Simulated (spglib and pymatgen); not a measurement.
Ba$_{2}$HgS$_{3}$: a form to analyse

This cell was written in a non-standard basis with a shifted origin.

```
Ba2HgS3
1.0
   13.82511   -12.67037    -5.91148
    2.47880     3.35144    -1.38618
   14.38249    -9.58319     2.54925
Ba Hg S
8 4 12
Direct
  0.01423   0.91528   0.64711
  0.33282   0.41528   0.50435
  0.67644   0.91528   0.66073
  0.51423   0.91528   0.56769
  0.99503   0.41528   0.16631
  0.83282   0.41528   0.07327
  0.49503   0.41528   0.08689
  0.17644   0.91528   0.22965
  0.13073   0.91528   0.85791
  0.87853   0.41528   0.61011
  0.63073   0.91528   0.12389
  0.37853   0.41528   0.87609
  0.37240   0.91528   0.32149
  0.87240   0.91528   0.17697
  0.06880   0.91528   0.77553
  0.23963   0.91528   0.97825
  0.26963   0.41528   0.75575
  0.76963   0.41528   0.94825
  0.56880   0.91528   0.33013
  0.73963   0.91528   0.78575
  0.13686   0.41528   0.41251
  0.44046   0.41528   0.95847
  0.63686   0.41528   0.55703
  0.94046   0.41528   0.40387
```

Find the space group, the conventional cell and the occupied Wyckoff positions.

Orthorhombic, point group mmm, Pearson symbol oP24; the primitive cell holds 24 atoms. Sites, in one of the equivalent choices of origin:

Space group Pnma (No. 62); a = 9.024 Å, b = 4.393 Å, c = 17.470 Å, α = β = γ = 90.00°

| atom | site | symmetry | x | y | z |
|---|---|---|---|---|---|
| Ba | 4c | .m. | 0.2596 | 0.2500 | 0.0397 |
| Ba | 4c | .m. | 0.0782 | 0.7500 | 0.2845 |
| Hg | 4c | .m. | 0.3761 | 0.2500 | 0.3670 |
| S | 4c | .m. | 0.3142 | 0.2500 | 0.2227 |
| S | 4c | .m. | 0.0150 | 0.7500 | 0.0962 |
| S | 4c | .m. | 0.1178 | 0.2500 | 0.4277 |

Coordinates from mp-18008 of the Materials Project (computed, not measured). By spglib and pymatgen, symprec 0.01 Å.
